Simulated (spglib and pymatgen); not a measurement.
Simulated powder pattern, Cu Kα1, λ = 1.54056 Å (kinematic, ideal powder, no thermal factors, no anomalous dispersion; the 14 strongest lines at most, above 1 %, up to 2θ = 90°):

| 2θ (°) | I/Imax (%) |
|---|---|
| 19.33 | 31 |
| 29.71 | 7.9 |
| 29.72 | 100 |
| 31.81 | 17 |
| 35.70 | 21 |
| 40.91 | 15 |
| 47.11 | 11 |
| 48.56 | 29 |
| 51.38 | 12 |
| 55.38 | 18 |
| 60.49 | 30 |
| 61.71 | 12 |
| 77.80 | 7.4 |
| 78.92 | 12 |

Q: Which structure gives this pattern?
(A) RbErO2, R-3m, hexagonal axes (No. 166), a = b = 3.4334 Å, c = 19.4872 Å, α = β = 90.00°, γ = 120.00°
(B) ErOF, R-3m, hexagonal axes (No. 166), a = b = 3.7438 Å, c = 18.6455 Å, α = β = 90.00°, γ = 120.00°
(C) Er2SeO2, P-3m1 (No. 164), a = b = 3.7785 Å, c = 6.7278 Å, α = β = 90.00°, γ = 120.00°
(D) ErCrO4, I4₁/a, origin choice 1 (No. 88), a = b = 5.0256 Å, c = 11.2440 Å, α = β = γ = 90.00°

A: D, ErCrO4, I4₁/a, origin choice 1 (No. 88), a = b = 5.0256 Å, c = 11.2440 Å, α = β = γ = 90.00°

Other candidates: ErOF, DFT-relaxed, Materials Project mp-1072193; Er2SeO2, DFT-relaxed, Materials Project mp-13975; RbErO2, DFT-relaxed, Materials Project mp-7477.

Structure: Materials Project mp-1101893, relaxed with DFT. Worked out with spglib and pymatgen to 0.01 Å.
